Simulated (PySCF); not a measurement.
Sn(Me)(SiH3) (CH₆SiSn), SMILES [CH3][Sn][SiH3] (connectivity only; charge and spin as stated), neutral, multiplicity 1.

The structure is a stationary point at B3LYP-D3(BJ)/def2-SVP. The def2 effective core potentials stand for the cores of Sn; spin–orbit coupling is left out.

Calculation: B3LYP-D3(BJ)/def2-SVP (PySCF).

Frequencies are harmonic and unscaled.

Task: Estimate the vibrational spectrum. (The exact figures need the calculation; the answer reports its results.)

Result: 
```tsv
mode	ν (cm⁻¹)	IR (km/mol)	Raman (Å⁴/amu)	depolarisation	moving atoms (share of kinetic energy)
1	23	0.6	0.2	0.75	H 97 %
2	80	0.0	0.1	0.75	H 95 %
3	119	1.8	3.0	0.66	C 45 %, H 30 %, Si 17 %, Sn 8 %
4	263	13.7	31.7	0.31	Si 70 %, Sn 21 %, H 8 %
5	327	19.4	9.9	0.75	H 92 %
6	437	4.8	11.8	0.68	H 87 %, Si 11 %
7	459	33.9	29.3	0.33	C 71 %, H 18 %, Sn 10 %
8	567	0.2	0.5	0.75	H 88 %, C 12 %
9	715	32.9	2.8	0.55	H 83 %, C 15 %
10	854	330.3	2.1	0.38	H 91 %, Si 9 %
11	937	45.5	30.9	0.75	H 97 %
12	949	33.1	33.2	0.75	H 97 %
13	1177	1.7	10.6	0.16	H 83 %, C 17 %
14	1420	2.3	10.1	0.67	H 95 %
15	1428	8.9	17.8	0.75	H 94 %
16	2156	96.8	224.3	0.03	H 98 %
17	2167	117.5	122.6	0.75	H 96 %
18	2188	133.1	179.2	0.49	H 96 %
19	3017	8.9	128.3	0.02	H 97 %
20	3107	11.7	56.6	0.75	H 91 %, C 9 %
21	3139	7.4	111.3	0.69	H 90 %, C 10 %
```
